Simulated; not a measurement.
One base run on MgF2 (Amm2, 3 atoms in the cell) and variants with one or two settings moved

```
MgF2
1.0
    3.19196     0.00000     0.00000
    0.00000     1.39229     3.43865
    0.00000    -1.39229     3.43865
Mg F
1 2
Cartesian
  1.59598   0.00000   0.08858
  0.00000   0.00000   3.86669
  1.59598   0.00000   2.06237
```

Base run A: the program with HSE06, default PAW files made with PBE, self-consistent single point.

Its settings: basis.ecutwfc = 420 eV; kpoints.mp_grid.grid = 4 5 5; kpoints.mp_grid.shift = 0.5 0.5 0.5; hamiltonian.xc = hse06; hamiltonian.pseudopotentials = {kind: paw} (the program's default PAW files); scf.occupations.method = fixed.

The starting cell comes from a database of computed structures (which also holds hypothetical and non-ambient phases and stackings), without a prior relaxation at this level. Its lattice was rescaled by a random factor within 2.5 % of one. The program's pressure includes its estimate of the finite-basis (Pulay) stress. Another mesh or the band path of this cell gives a smaller gap, so this value is not converged in the mesh.

ΔF is the free energy per atom less that of run A. A dash stands where there is no value to compare (another energy zero or no entropy term, no result, no spin, no clean gap, or a mesh too coarse for one). Absolute energies have different zeros for different potentials, functionals, Hubbard and dispersion terms and are not compared across them.

Runs:
- B: hamiltonian.xc: hse06 → pbesol [PBEsol]
- C: hamiltonian.xc: hse06 → pbe0 [PBE0]
- D: kpoints.mp_grid.grid: 4 5 5 → 3 4 4; kpoints.mp_grid.shift: 0.5 0.5 0.5 → default
- E: scf.convergence.dr2_threshold: default (1e-07 eV) → 1e-05 eV
- F: scf.mixing.algorithm: default (the program chose MSR1) → anderson; scf.mixing.beta: default → 0.3
- G: scf.mixing.algorithm: default (the program chose MSR1) → msr1
- H: scf.eigensolver.kind: default (the program chose davidson) → davidson

| run | ΔF (meV/atom) | pressure (GPa) | largest force (eV/Å) | gap on the mesh (eV) | k-points |
|---|---|---|---|---|---|
| A | 0.00 | 1.35 | 0.073 | 9.038 | 18 |
| B | – | 1.53 | 0.121 | 6.554 | 18 |
| C | – | 1.28 | 0.075 | 9.807 | 18 |
| D | 0.55 | 1.37 | 0.073 | 8.487 | 14 |
| E | 0.00 | 1.35 | 0.073 | 9.038 | 18 |
| F | 0.00 | 1.35 | 0.073 | 9.038 | 18 |
| G | 0.00 | 1.35 | 0.073 | 9.038 | 18 |
| H | 0.00 | 1.35 | 0.073 | 9.038 | 18 |

Run B against A: The pressure goes from 1.35 to 1.53 GPa, the largest force goes from 0.073 to 0.121 eV/Å and the gap on the mesh goes from 9.038 to 6.554 eV.

Run D against A: The free energy hardly moves (within 1 meV/atom), the pressure hardly changes (1.35 to 1.37 GPa), the largest force stays at 0.073 eV/Å and the gap on the mesh goes from 9.038 to 8.487 eV.

Run E against A: The free energy hardly moves (within 1 meV/atom), the pressure stays at 1.35 GPa, the largest force stays at 0.073 eV/Å and the gap on the mesh stays at 9.038 eV.

Keys are those of the program.
